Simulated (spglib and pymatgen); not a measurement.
# Sr₃(CoO₃)₂: a form to analyse

```
Sr3(CoO3)2
1.0
    4.80047     2.77155     3.56893
   -4.80047     2.77155     3.56893
    0.00000    -5.54310     3.56893
Sr Co O
6 4 12
Direct
  0.11942   0.38058   0.75000
  0.88058   0.61942   0.25000
  0.75000   0.11942   0.38058
  0.25000   0.88058   0.61942
  0.38058   0.75000   0.11942
  0.61942   0.25000   0.88058
  0.00000   0.00000   0.00000
  0.50000   0.50000   0.50000
  0.75000   0.75000   0.75000
  0.25000   0.25000   0.25000
  0.02964   0.71716   0.90452
  0.97036   0.28284   0.09548
  0.90452   0.02964   0.71716
  0.09548   0.97036   0.28284
  0.71716   0.90452   0.02964
  0.28284   0.09548   0.97036
  0.59548   0.78284   0.47036
  0.40452   0.21716   0.52964
  0.78284   0.47036   0.59548
  0.21716   0.52964   0.40452
  0.47036   0.59548   0.78284
  0.52964   0.40452   0.21716
```

Problem. Determine the space group and list the independent atoms.

Solution. Trigonal, point group -3m, Pearson symbol hR22; the primitive cell holds 22 atoms. Sites, in one of the equivalent choices of origin:

Space group R-3c, hexagonal axes (No. 167); a = 9.6009 Å, b = 9.6009 Å, c = 10.7068 Å, α = 90.00°, β = 90.00°, γ = 120.00°

```
atom  site  symmetry       x       y       z
----  ----  --------  ------  ------  ------
Sr     18e        .2  0.3694  0.3694  0.2500
Co      6b       -3.  0.0000  0.0000  0.0000
Co      6a        32  0.0000  0.0000  0.2500
O      36f         1  0.1666  0.1459  0.1162
```

The structure is the DFT-relaxed one (GGA, GGA+U or r2SCAN) of Materials Project entry mp-1192011. By spglib and pymatgen, symprec 0.01 Å.
